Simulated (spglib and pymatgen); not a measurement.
SmSbIr in Pnma

```cif
data_Ir4Sb4Sm4
_chemical_formula_sum 'Sm4 Sb4 Ir4'
_space_group_name_H-M_alt 'Pnma'
_space_group_IT_number 62
_space_group_name_Hall '-P 2ac 2n'
_cell_length_a 7.32593
_cell_length_b 4.54865
_cell_length_c 7.92003
_cell_angle_alpha 90.000
_cell_angle_beta 90.000
_cell_angle_gamma 90.000
loop_
_atom_site_label
_atom_site_type_symbol
_atom_site_symmetry_multiplicity
_atom_site_Wyckoff_symbol
_atom_site_fract_x
_atom_site_fract_y
_atom_site_fract_z
_atom_site_occupancy
Sm1 Sm 4 c 0.01439 0.25000 0.80747 1
Sb1 Sb 4 c 0.17680 0.25000 0.41221 1
Ir1 Ir 4 c 0.29635 0.25000 0.08949 1
```

**Question.** How many optical modes are there at Γ, of which symmetry, and which show in IR and Raman spectra?

**Answer.** Point group mmm, 12 atoms in the primitive cell, 36 modes. Γ = 6Ag + 3B1g + 6B2g + 3B3g + 3Au + 6B1u + 3B2u + 6B3u. Acoustic: B1u + B2u + B3u. IR active: 5B1u + 2B2u + 5B3u. Raman active: 6Ag + 3B1g + 6B2g + 3B3g. Silent: 3Au. (Labels as in phonopy's character tables, standard setting.)

Structure: Materials Project mp-11160, relaxed with DFT. Analysis: spglib and pymatgen, 0.01 Å.
